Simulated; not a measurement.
Process, species as SMILES: [CH3][Ge]([CH3])([CH3])[Cl] [chloro(trimethyl)germane] → [CH2][Ge]([CH3])([CH3])[Cl] + H atom (the C-H bond at the site shown breaks; other sites are not compared here)
Geometries: B3LYP-D3(BJ)/def2-TZVP minima from the program, one conformer each, not searched for the lowest. Frequencies are from the program.

Quantity: bond dissociation energy (0 K, with B3LYP-D3(BJ) harmonic zero-point energies), in eV. Cores are frozen in the correlated levels unless marked. UHF or UKS for open shells. Spin-orbit coupling is left out. The frozen core is the preceding noble-gas configuration, with the filled d and f shells of earlier blocks. No relativistic terms. CBS(X,Y): correlation extrapolated as X^-3; Hartree-Fock from the larger set.

```json
[
 {"level": "HF/STO-3G", "program": "unnamed code", "bond dissociation energy (eV)": "4.39"},
 {"level": "B97M-V/def2-TZVPD", "program": "unnamed code", "bond dissociation energy (eV)": "4.31"},
 {"level": "PBE0/def2-SVP", "program": "unnamed code", "bond dissociation energy (eV)": "4.24"},
 {"level": "PBE0-D4/def2-TZVPD", "program": "unnamed code + dftd4", "bond dissociation energy (eV)": "4.25"},
 {"level": "PBE0/def2-TZVPD", "program": "unnamed code", "bond dissociation energy (eV)": "4.23"},
 {"level": "r2SCAN0-D4/def2-TZVPD", "program": "unnamed code + dftd4", "bond dissociation energy (eV)": "4.18"},
 {"level": "MP2/def2-SVP", "program": "unnamed code", "bond dissociation energy (eV)": "4.22"},
 {"level": "MP2/def2-TZVPP", "program": "unnamed code", "bond dissociation energy (eV)": "4.34"},
 {"level": "RI-MP2/CBS(def2-TZVPP,def2-QZVPP)", "program": "unnamed code", "bond dissociation energy (eV)": "4.42"},
 {"level": "SCS-MP2/6-31G", "program": "unnamed code", "bond dissociation energy (eV)": "3.88"},
 {"level": "CCSD/STO-3G", "program": "unnamed code", "bond dissociation energy (eV)": "4.97"},
 {"level": "CCSD/CBS(def2-TZVPP,def2-QZVPP)", "program": "unnamed code", "bond dissociation energy (eV)": "4.35"},
 {"level": "CCSD(T)/6-31G*", "program": "unnamed code", "bond dissociation energy (eV)": "4.01"},
 {"level": "CCSD(T)/def2-TZVPP", "program": "unnamed code", "bond dissociation energy (eV)": "4.34"},
 {"level": "CCSD(T)/CBS(def2-TZVPP,def2-QZVPP)", "program": "unnamed code", "bond dissociation energy (eV)": "4.40"}
]
```
